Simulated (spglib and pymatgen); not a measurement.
```
DyNiSn
1.0
    7.10030     0.00000     0.00000
    0.00000     4.44614     0.00000
    0.00000     0.00000     7.63110
Dy Ni Sn
4 4 4
Direct
  0.51348   0.75000   0.79793
  0.48652   0.25000   0.20207
  0.98652   0.25000   0.29793
  0.01348   0.75000   0.70207
  0.29930   0.75000   0.41522
  0.70070   0.25000   0.58478
  0.20070   0.25000   0.91522
  0.79930   0.75000   0.08478
  0.18935   0.75000   0.08657
  0.81065   0.25000   0.91343
  0.31065   0.25000   0.58657
  0.68935   0.75000   0.41343
```

Problem. Compute the reciprocal basis b1, b2, b3 (a_i·b_j = 2π δ_ij).

Solution. rows in 1/Å:
```
0.8849  0.0000  0.0000
0.0000  1.4132  0.0000
0.0000  0.0000  0.8234
```

Zone volume 1.030 Å⁻³.

Problem. Reduce the Γ-centred 6×8×6 Monkhorst–Pack mesh by symmetry and time reversal: how many points are left?

Solution. 80 of 288.

Coordinates from mp-510152 of the Materials Project (computed, not measured). Worked out with spglib and pymatgen to 0.01 Å.
